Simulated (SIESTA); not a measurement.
## Sensitivity of a calculation on MgTiW2O8 (P1, 12 atoms in the cell) to its settings

```
MgTi(WO4)2
1.0
    4.94751     0.00000     0.00000
    1.26698     5.14743     0.00000
    0.16407     2.39542     6.29752
Mg Ti W O
1 1 2 8
Cartesian
  2.63184   0.71511   0.76899
  0.35833   2.35603   4.74354
  2.33849   4.67615   3.87889
  4.73016   5.24056   5.90562
  2.97260   5.11484   2.28619
  1.26904   3.08418   3.38542
  3.06693   6.15764   5.15150
  1.39347   3.91833   5.80952
  5.29344   4.58129   0.10819
  3.87038   2.19210   1.10836
  3.92594   3.76351   4.68189
  5.70215   5.90014   4.08495
```
Moments meant for the start (each program seeds them in its own way; μB, in the order of the atoms Mg Ti W W O O O O O O O O): 0.0 0.0 1.0 1.0 0.0 0.0 0.0 0.0 0.0 0.0 0.0 0.0.

Base run A: GGA PBEsol+U, numerical atomic orbitals DZP, PseudoDojo PBEsol standard norm-conserving potentials (rewritten from UPF to PSML) run with SIESTA, self-consistent single point.

Its settings: XC.functional = GGA; XC.authors = PBEsol; potentials = PseudoDojo PBEsol standard; PAO.BasisSize = DZP; PAO.EnergyShift = 0.01 Ry; MeshCutoff = 400 Ry; kgrid.MonkhorstPack = 5 5 4; OccupationFunction = MP; OccupationMPOrder = 0; ElectronicTemperature = 50 meV; Spin = polarized; DFTU.ProjectorGenerationMethod = 2; DFTU.CutoffNorm = 0.9; DFTU.FirstIteration = true; DFTU.proj = [W 1, n=5 2, 6.20 0.00, 0.00 0.00]; MaxSCFIterations = 150; SCF.Mixer.Method = Pulay; SCF.Mixer.Weight = 0.1; SCF.Mixer.History = 6; SCF.DM.Tolerance = 1.0E-05.

The starting cell comes from a database of computed structures (which also holds hypothetical and non-ambient phases and stackings), without a prior relaxation at this level. Its lattice was rescaled by a random factor within 2.5 % of one. Spin-orbit coupling is off. The magnetic order is the one reached from the typed start; others were not searched systematically. With U or open f shells several self-consistent states can exist. Values carry the incompleteness of an atom-centred basis.

ΔF is the free energy per atom less that of run A. A dash stands where there is no value to compare (another energy zero or no entropy term, no result, no spin, no clean gap, or a mesh too coarse for one). Absolute energies have different zeros for different potentials, functionals, Hubbard and dispersion terms and are not compared across them.

Runs:
- B: kgrid.MonkhorstPack: 5 5 4 → 4 4 3
- C: DFTU.ProjectorGenerationMethod: 2 → default; DFTU.CutoffNorm: 0.9 → default; DFTU.FirstIteration: true → default; DFTU.proj: [W 1, n=5 2, 6.20 0.00, 0.00 0.00] → default [GGA PBEsol]
- D: lattice scaled by 0.985
- E: 1 x 2 x 1 supercell, mesh divided and rounded up; kgrid.MonkhorstPack: 5 5 4 → 5 3 4
- F: XC.functional: GGA → VDW; XC.authors: PBEsol → DRSLL; pseudopotentials: PseudoDojo PBEsol standard → PseudoDojo PBE standard [VDW DRSLL+U]
- G: PAO.SplitNorm: default → 0.15
- H: PAO.BasisType: default → splitgauss

```csv
run,ΔF (meV/atom),pressure (GPa),largest force (eV/Å),gap on the mesh (eV),size of the net moment (μB/atom),Hubbard energy (eV/atom),k-points,valence electrons
A,0.00,-0.85,0.436,1.299,0.17,1.075,53,98
B,0.01,-0.85,0.436,1.321,0.17,1.075,28,98
C,–,-3.29,1.661,0.106,0.17,–,53,98
D,13.8,8.70,1.428,1.255,0.17,1.085,53,98
E,0.00,-0.85,0.436,1.295,0.17,1.075,32,196
F,–,8.86,1.145,1.403,0.17,1.065,53,98
G,0.00,-0.85,0.436,1.299,0.17,1.075,53,98
H,180.8,0.67,0.469,1.236,0.17,1.090,53,98
```

Run B against A: The free energy is nearly the same (within 1 meV/atom), the pressure stays at -0.85 GPa, the largest force stays at 0.436 eV/Å, the gap on the mesh goes from 1.299 to 1.321 eV and the size of the net moment stays at 0.17 μB/atom.

Run D against A: The free energy goes up by 13.8 meV/atom, the pressure goes from -0.85 to 8.70 GPa, the largest force goes from 0.436 to 1.428 eV/Å, the gap on the mesh goes from 1.299 to 1.255 eV and the size of the net moment stays at 0.17 μB/atom.

Run F against A: The pressure goes from -0.85 to 8.86 GPa, the largest force goes from 0.436 to 1.145 eV/Å, the gap on the mesh goes from 1.299 to 1.403 eV and the size of the net moment stays at 0.17 μB/atom.
